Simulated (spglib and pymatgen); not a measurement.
# Cr$_{3}$AsN: one structure

Space group I4/mcm (No. 140); a = 5.340 Å, b = 5.340 Å, c = 7.917 Å, α = 90.00°, β = 90.00°, γ = 90.00°

```json
[
 {"atom": "Cr", "site": "8h", "symmetry": "m.2m", "x": "0.3161", "y": "0.1839", "z": "0.0000"},
 {"atom": "Cr", "site": "4a", "symmetry": "422", "x": "0.0000", "y": "0.0000", "z": "0.2500"},
 {"atom": "As", "site": "4b", "symmetry": "-42m", "x": "0.0000", "y": "0.5000", "z": "0.2500"},
 {"atom": "N", "site": "4c", "symmetry": "4/m..", "x": "0.0000", "y": "0.0000", "z": "0.0000"}
]
```

Q: Which reflections appear in the electron diffraction pattern down [001]?

A: one of each Friedel pair, out to 0.84 1/Å (kinematic intensities, thin crystal, no double diffraction; above 0.5 % of the strongest):

| hkl | g (1/Å) | d (Å) | I (%) |
|---|---|---|---|
| 200 | 0.375 | 2.670 | 23 |
| 020 | 0.375 | 2.670 | 23 |
| 220 | 0.530 | 1.888 | 100 |
| 2 -2 0 | 0.530 | 1.888 | 100 |
| 310 | 0.592 | 1.689 | 7.3 |
| 3 -1 0 | 0.592 | 1.689 | 7.3 |
| 130 | 0.592 | 1.689 | 7.3 |
| 1 -3 0 | 0.592 | 1.689 | 7.3 |
| 400 | 0.749 | 1.335 | 22 |
| 040 | 0.749 | 1.335 | 22 |
| 330 | 0.795 | 1.259 | 8.3 |
| 3 -3 0 | 0.795 | 1.259 | 8.3 |
| 420 | 0.838 | 1.194 | 22 |
| 4 -2 0 | 0.838 | 1.194 | 22 |
| 240 | 0.838 | 1.194 | 22 |
| 2 -4 0 | 0.838 | 1.194 | 22 |

Structure: Materials Project mp-22209, relaxed with DFT. Analysis: spglib and pymatgen, 0.01 Å.
